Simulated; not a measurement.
## Habitual settings against a tight run: Ti3O2 (P1, 10 atoms in the cell)

Self-consistent single point.

```
Ti3O2
1.0
    2.55106     1.47286     4.95380
   -2.55106     1.47286     4.95380
    0.00000    -2.94572     4.95380
Ti O
6 4
Cartesian
  0.86293   1.47550   8.67502
 -0.83714  -1.45824   6.18543
 -1.72184  -0.00328   8.66695
  1.67974  -0.01483   6.23022
  0.86068  -1.49491   8.68722
 -0.80371   1.48358   6.17539
  0.01230   0.01612  12.42485
 -0.03403  -0.00129   2.43091
 -0.00952   0.01961   9.82287
 -0.00943  -0.02224   5.00811
```

Method: PBEsol, PAW files made with PBE (plane waves).

Base settings: basis.ecutwfc = 420 eV; kpoints.mp_grid.grid = 5 5 5; hamiltonian.xc = pbesol; hamiltonian.pseudopotentials = {kind: paw} (the program's default PAW files); scf.occupations.method = gaussian; scf.occupations.width = 0.272 eV.

Tight run (finer mesh or higher cutoff; not a proven limit): basis.ecutwfc: 420 eV → 590 eV; kpoints.mp_grid.grid: 5 5 5 → 7 7 7; scf.convergence.dr2_threshold: default (1e-07 eV) → 1e-09 eV. It gave Fermi level (on the code's own zero) 15.73 eV; pressure -5.43 GPa; largest force (vector length) 0.616 eV/Å.

Quick runs, as changes from the base:
- A: the base itself
- B: basis.ecutwfc: 420 eV → 335 eV; kpoints.mp_grid.grid: 5 5 5 → 6 6 6
- C: basis.ecutwfc: 420 eV → 210 eV; kpoints.mp_grid.grid: 5 5 5 → 4 4 4; scf.occupations.method: gaussian → methfessel_paxton; scf.occupations.width: 0.272 eV → 0.136 eV; kpoints.mp_grid.shift: default → 0.5 0.5 0.5
- D: basis.ecutwfc: 420 eV → 210 eV; kpoints.mp_grid.grid: 5 5 5 → 2 2 2; hamiltonian.xc: pbesol → lda; scf.occupations.method: gaussian → cold; scf.occupations.width: 0.272 eV → 0.5 eV [LDA (PW92)]
- E: kpoints.mp_grid.grid: 5 5 5 → 4 4 4

Energies are extrapolated to zero smearing width, which holds to low order in the width alone.

Dashes: energy of D, another energy zero.

† marks runs with another functional, U, potentials or spin treatment: their distance from the tight run is not a convergence error alone.

The count of work is k-points × plane waves × bands × iterations; it is no time. 

Pressures in the table are the program's without its Pulay estimate, at a fixed set of plane waves; the tight run's value above holds the estimate.

The starting cell comes from a database of computed structures (which also holds hypothetical and non-ambient phases and stackings), without a prior relaxation at this level. Its atoms were displaced at random from the sites of space group no. 167. Spin polarisation is off, so a magnetic state, if there is one, cannot be reached. In the base run, with a pressure of about -5 GPa the cell is away from its equilibrium volume at this level.

```
run  energy less tight (meV/atom)  pressure less tight (GPa)  largest miss in a force vector (eV/Å)  count of work / tight
---  ----------------------------  -------------------------  -------------------------------------  ---------------------
A                             3.3                      -0.30                                  0.003                   0.18
B                            48.0                      -5.64                                  0.011                   0.23
C                          2873.2                    -177.17                                  0.539                  0.031
D†                              –                    -188.69                                  0.519                 0.0080
E                             3.9                      -0.29                                  0.008                   0.10
```

Among the runs at the tight run's level, the energy misses run from 3.3 to 2873.2 meV/atom.

Left out of this page: 1 run of the series outside the window shown, repeating another row's setting, or not comparable.

Keys are those of the program.
